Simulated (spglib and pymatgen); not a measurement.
Space group Pnma (No. 62); a = 8.714 Å, b = 4.321 Å, c = 15.721 Å, α = β = γ = 90.00°

```tsv
atom	site	symmetry	x	y	z
Rb	4c	.m.	0.0240	0.2500	0.5956
Rb	4c	.m.	0.1690	0.2500	0.0019
Rb	4c	.m.	0.3005	0.2500	0.2900
Cl	4c	.m.	0.0894	0.7500	0.1739
O	4c	.m.	0.1723	0.2500	0.4384
```

Question: List the strongest reflections for Cu Kα radiation (λ = 1.54184 Å).

Answer: Simulated powder pattern, Cu Kα, λ = 1.54184 Å (kinematic, ideal powder, no thermal factors, no anomalous dispersion; the 30 strongest lines at most, above 1 %, up to 2θ = 90°):

```
2θ (°)  d (Å)  I/Imax (%)    hkl
------  -----  ----------  -----
11.26   7.860          11  (002)
25.65   3.473          23  (112)
26.74   3.334          41  (013)
28.67   3.114         100  (113)
29.67   3.011          73  (211)
30.22   2.958          62  (105)
30.64   2.918          43  (204)
31.30   2.858          89  (212)
31.32   2.856          43  (301)
32.46   2.758          11  (114)
32.87   2.725          13  (302)
35.79   2.509         9.8  (106)
41.81   2.161          39  (020)
44.07   2.055          20  (314)
45.07   2.012          10  (403)
46.76   1.943          34  (117)
48.19   1.888          17  (412)
50.01   1.824         8.9  (413)
51.51   1.774         8.5  (316)
52.20   1.752          13  (118)
52.45   1.745          25  (125)
52.71   1.737          18  (224)
53.15   1.723          19  (321)
55.53   1.655         8.1  (218)
57.30   1.608         8.2  (511)
58.28   1.583         8.6  (512)
59.15   1.562          11  (416)
62.00   1.497         9.6  (309)
76.48   1.246         8.1  (525)
77.59   1.230         9.9  (329)
```

Structure: Materials Project mp-755428, relaxed with DFT. Worked out with spglib and pymatgen to 0.01 Å.
